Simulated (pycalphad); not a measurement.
All values are pycalphad results on the COST 507 light-alloy database (1999) (1 atm), not direct measurements. The data set is of 1999 and partly superseded. Not assessed as a whole: an extrapolation from subsystems, which can miss ternary compounds. Phase fractions are per mole of atoms. Diffusion is slow at the low end, where real alloys seldom reach equilibrium.

Problem. Give the equilibrium state of Al-0.36Zn-0.37Mg-8.34Cu (at.%) at 107 °C.

Solution. FCC_A1, fraction 0.744, with 0.15 Zn, 0.04 Mg, 0.01 Cu at.%; ALCU_THETA, fraction 0.244, with no Zn, no Mg, 33.3 Cu at.%; SPHASE, fraction 0.008, with no Zn, 25.0 Mg, 25.0 Cu at.%; LAVES_C14, fraction 0.004, with 62.5 Zn, 33.3 Mg, 1.4 Cu at.%.

Problem. Give the equilibrium state of Al-0.36Zn-0.37Mg-8.34Cu (at.%) at 187 °C.

Solution. FCC_A1, fraction 0.748, with 0.48 Zn, 0.17 Mg, 0.04 Cu at.%; ALCU_THETA, fraction 0.242, with no Zn, no Mg, 33.3 Cu at.%; SPHASE, fraction 0.010, with no Zn, 25.0 Mg, 25.0 Cu at.%.

Database names, with the compositions (at.%) that they take in these runs: ALCU_THETA: Al 67 Cu 32; SPHASE: Al 50 Mg 25 Cu 25; LAVES_C14: Zn 60-63 Mg 33 Al 3 Cu 1. FCC_A1 is fcc. An entry "none" or "no" means that the model of the phase leaves that element out.
